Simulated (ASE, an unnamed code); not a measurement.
One thermal frame of Al, cell Al108, held well above this temperature first, below the measured melting point of 933 K (tabulated, unchecked) (supercooled) [in the CHGNet run: it was liquid; mean temperature 833 K (target 840 K); density 2.35 g/cm³, volume +15 % from the start crystal's], 840 K, computed in the unnamed code (plane waves, PAW) at several levels on the same positions and k-sampling (one point, (1/4, 1/4, 1/4)); no spin polarisation or spin-orbit coupling.

The frame comes from MD with CHGNet (ASE). The base level is PBE (cutoff 420 eV), whose static pressure on this k-sampling is -0.5 GPa. On the run's last frame a denser k-mesh moved the forces by 0.051 eV/Å rms, the static pressure by -0.01 GPa and the free energy by -6 meV/atom, which is about how far such values are converged. That check is the base level's. Differences between levels on one k-sampling err less than the absolute values. Cutoffs of the other levels: 500 eV for r2SCAN, the files' default (420 eV for most) otherwise. Volume per atom 19.07 Å³.

```csv
level,static pressure less the base's (GPa),rms force change from the base (eV/Å),cost
PBE,0,0,(base)
r2SCAN,-1.8,0.04,around 2.4 core-minutes (rough)
PBEsol,-1.3,0.01,very roughly 40 core-seconds
LDA,-2.6,0.06,very roughly 40 core-seconds
```

The unnamed code is a first-principles code.
